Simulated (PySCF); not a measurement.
Gas-phase reaction: 3 SbCl5 + 2 SbH3 = 3 H2 + 5 SbCl3

Method: PySCF energies plus ideal-gas RRHO corrections (1 bar). † marks an energy on the PBE0/def2-TZVP geometry and frequencies; other levels use their own. CCSD(T) freezes the core. All species are closed-shell singlets. Sb: scalar-relativistic def2 core potential, no spin-orbit coupling. CCSD(T) isn't extrapolated to the basis-set limit.

PBE0/def2-TZVP gives ΔH°(298 K) = -671 kJ.

Q: What do PBE0/def2-QZVP†, CCSD(T)/def2-SVP†, ωB97M-V/def2-TZVP† give?

A: PBE0/def2-QZVP†: -675 kJ; CCSD(T)/def2-SVP†: -570 kJ; ωB97M-V/def2-TZVP†: -652 kJ. For scale, ΔH°(298 K) is -671 kJ at this level, -652 kJ at ωB97M-V/def2-TZVP†, and runs from -818 to -562 kJ over the 17 levels computed († marks an energy on the PBE0/def2-TZVP geometry).
